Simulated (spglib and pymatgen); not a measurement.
# Ca(ZnSb)₂ in P-3m1

Space group P-3m1 (No. 164); a = 4.4494 Å, b = 4.4494 Å, c = 7.4642 Å, α = 90.00°, β = 90.00°, γ = 120.00°

```tsv
atom	site	symmetry	x	y	z
Ca	1a	-3m.	0.0000	0.0000	0.0000
Zn	2d	3m.	0.6667	0.3333	0.3661
Sb	2d	3m.	0.3333	0.6667	0.2592
```

Q: Expand the sites to the full conventional cell.

A: 5 atoms, in fractional coordinates:

| atom | x | y | z |
|---|---|---|---|
| Ca | 0.0000 | 0.0000 | 0.0000 |
| Zn | 0.3333 | 0.6667 | 0.6339 |
| Zn | 0.6667 | 0.3333 | 0.3661 |
| Sb | 0.3333 | 0.6667 | 0.2592 |
| Sb | 0.6667 | 0.3333 | 0.7408 |

The structure is the DFT-relaxed one (GGA, GGA+U or r2SCAN) of Materials Project entry mp-7429. (spglib and pymatgen; tolerance 0.01 Å.)
